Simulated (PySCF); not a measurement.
Gas-phase reaction: 2 BF3.NH3 ⇌ BF3 + BH3 + 2 N + 3 HF

Energies from PySCF, thermal terms from the rigid-rotor harmonic-oscillator model, ideal gas at 1 bar. † marks an energy on the PBE0/def2-TZVP geometry and frequencies; other levels use their own. 6-31G* has spherical d functions here. Open shells (unrestricted): N (multiplicity 4); the rest are closed-shell singlets. B3LYP is the form with VWN-RPA correlation. Adducts (BF3.NH3) have no counterpoise correction, and HF, PBE, BLYP, B3LYP and PBE0 lack dispersion. BF3.NH3: computed as isolated molecules; such fragments, hydroxides, amides, oligomers or adducts are transient or little studied in the gas. The harmonic model lacks anharmonicity and excited electronic states, which grow with temperature; levels with a mode under 35 cm⁻¹ are left out. Internal rotation in BF3.NH3 is treated as a harmonic vibration of one conformer, which makes the entropy rough.

ΔH° and ΔS° at 298 K: B3LYP/6-31G* 1712 kJ, 667 J/K; B3LYP/def2-TZVP† 1617 kJ, 669 J/K; BLYP/def2-TZVP† 1614 kJ, 669 J/K.

Task: With the heat capacities included, give log10 K (1 bar) at 500, 800, 1200, 1600, 1800 K from B3LYP/6-31G*, B3LYP/def2-TZVP†, BLYP/def2-TZVP†.

Result: 
```tsv
T (K)	B3LYP/6-31G*	B3LYP/def2-TZVP†	BLYP/def2-TZVP†
500	-143.8	-133.8	-133.5
800	-76.5	-70.2	-70.1
1200	-39.3	-35.0	-34.9
1600	-20.7	-17.6	-17.5
1800	-14.6	-11.8	-11.7
```
